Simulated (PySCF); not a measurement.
Gas-phase reaction: 4 (CH3)3SiCl ⇌ SiCl4 + 3 Si(CH3)4

Method: PySCF energies (xtb for GFN2) plus ideal-gas RRHO corrections (1 bar). † marks an energy on the PBE0/def2-TZVP geometry and frequencies; other levels use their own. MP2 and CCSD(T) freeze the core. 6-31G* has spherical d functions here. All species are closed-shell singlets. B3LYP is the form with VWN-RPA correlation. MP2 isn't extrapolated to the basis-set limit; its ΔH°(298 K) is 79.5 kJ in def2-SVP and 83.8 kJ in def2-TZVPP. CCSD(T) isn't extrapolated to the basis-set limit. The harmonic model lacks anharmonicity and excited electronic states, which grow with temperature; levels with a mode under 35 cm⁻¹ are left out. Internal rotation in (CH3)3SiCl, Si(CH3)4 is treated as a harmonic vibration of one conformer, which makes the entropy rough.

ΔH° and ΔS° at 298 K: B3LYP/def2-TZVP† 86 kJ, -47 J/K; CCSD(T)/def2-SVP† 77 kJ, -47 J/K; GFN2-xTB 86 kJ, -51 J/K; HF/6-31G* 122 kJ, -46 J/K; HF/def2-TZVP† 101 kJ, -47 J/K; MP2/def2-SVP† 79 kJ, -47 J/K.

### Question
With the heat capacities included, give log10 K (1 bar) at 600, 800, 1400, 1600, 1800 K from B3LYP/def2-TZVP†, CCSD(T)/def2-SVP†, GFN2-xTB, HF/6-31G*, HF/def2-TZVP†, MP2/def2-SVP†.

### Answer
| T (K) | B3LYP/def2-TZVP† | CCSD(T)/def2-SVP† | GFN2-xTB | HF/6-31G* | HF/def2-TZVP† | MP2/def2-SVP† |
|---|---|---|---|---|---|---|
| 600 | -10.0 | -9.2 | -10.1 | -13.0 | -11.3 | -9.4 |
| 800 | -8.1 | -7.5 | -8.2 | -10.3 | -9.1 | -7.7 |
| 1400 | -5.7 | -5.3 | -5.8 | -6.9 | -6.2 | -5.4 |
| 1600 | -5.3 | -5.0 | -5.4 | -6.3 | -5.8 | -5.0 |
| 1800 | -4.9 | -4.7 | -5.1 | -5.9 | -5.4 | -4.8 |
